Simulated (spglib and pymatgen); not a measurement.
# Te₆IrBr₃ structure problem

A powder of Te6IrBr3 is trigonal.

Simulated powder pattern, Cu Kα1, λ = 1.54056 Å (kinematic, ideal powder, no thermal factors, no anomalous dispersion; the 18 strongest lines at most, above 1 %, up to 2θ = 90°):

| 2θ (°) | I/Imax (%) |
|---|---|
| 11.74 | 75 |
| 22.52 | 12 |
| 29.52 | 7.2 |
| 30.58 | 100 |
| 31.20 | 9.4 |
| 35.75 | 9.2 |
| 39.00 | 19 |
| 43.29 | 8.3 |
| 44.29 | 36 |
| 48.31 | 25 |
| 50.80 | 8.5 |
| 52.43 | 14 |
| 55.62 | 5.5 |
| 62.31 | 8.5 |
| 63.75 | 7.6 |
| 74.05 | 9.4 |
| 76.72 | 11 |
| 82.55 | 6.3 |

Question: Assign Miller indices and find the cell.

Answer: Centring R, a = 15.0590 Å, b = 15.0590 Å, c = 9.9057 Å, α = 90.00°, β = 90.00°, γ = 120.00°. Lines: 11.74° (1 1 -2 0), 22.52° (2 0 -2 2), 29.52° (1 1 -2 3), 30.58° (3 1 -4 2), 31.20° (3 2 -5 1), 35.75° (3 3 -6 0), 39.00° (5 0 -5 2), 43.29° (5 2 -7 0), 44.29° (1 3 -4 4), 48.31° (4 4 -8 0), 50.80° (0 5 -5 4), 52.43° (0 7 -7 2), 55.62° (0006), 62.31° (7 0 -7 4)+(3 5 -8 4), 63.75° (1 8 -9 2), 74.05° (8 3 -11 2)+(3 2 -5 7), 76.72° (4 4 -8 6), 82.55° (3 8 -11 4). The structure behind the pattern has space group R-3c, hexagonal axes (No. 167); the lines alone need not fix it.

The structure is the DFT-relaxed one (GGA, GGA+U or r2SCAN) of Materials Project entry mp-1188957. Worked out with spglib and pymatgen to 0.01 Å.
